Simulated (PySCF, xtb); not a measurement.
Bonds broken one at a time in the series Al Br-H. Isolated molecules, 0 K electronic values unless said otherwise. Strings in code marks are SMILES.

Quantity: homolytic bond dissociation enthalpy at 298 K (no spin–orbit term), in eV. Enthalpy corrections at 298 K come from GFN2-xTB frequencies (xtb).

Level 1: r2SCAN-D4/def2-TZVP (PySCF)
Level 2: PBE/6-31G* // r2SCAN-D4/def2-TZVP (PySCF)
Level 3: frozen-core MP2/6-31G* // r2SCAN-D4/def2-TZVP (PySCF)
Level 4: HF/STO-3G // r2SCAN-D4/def2-TZVP (PySCF)

| species | level 1 | level 2 | level 3 | level 4 |
|---|---|---|---|---|
| Br–Al bond of `[Br][AlH][Br]`, giving `[AlH][Br]` and `[Br]` | 4.46 | 4.32 | [?] | 4.70 |
| Al–Br bond of `[AlH2][Br]`, giving `[AlH2]` and `[Br]` | 4.58 | 4.46 | 4.44 | [?] |
| Br–Al bond of `[Br][Al]([Br])[Br]`, giving `[Br]` and `[Br][Al][Br]` | 4.33 | 4.15 | [?] | 4.39 |

Question: Complete the blanks.

Answer: 
- Br–Al bond of `[Br][AlH][Br]`, giving `[AlH][Br]` and `[Br]`, level 3: 4.33
- Al–Br bond of `[AlH2][Br]`, giving `[AlH2]` and `[Br]`, level 4: 5.13
- Br–Al bond of `[Br][Al]([Br])[Br]`, giving `[Br]` and `[Br][Al][Br]`, level 3: 4.22
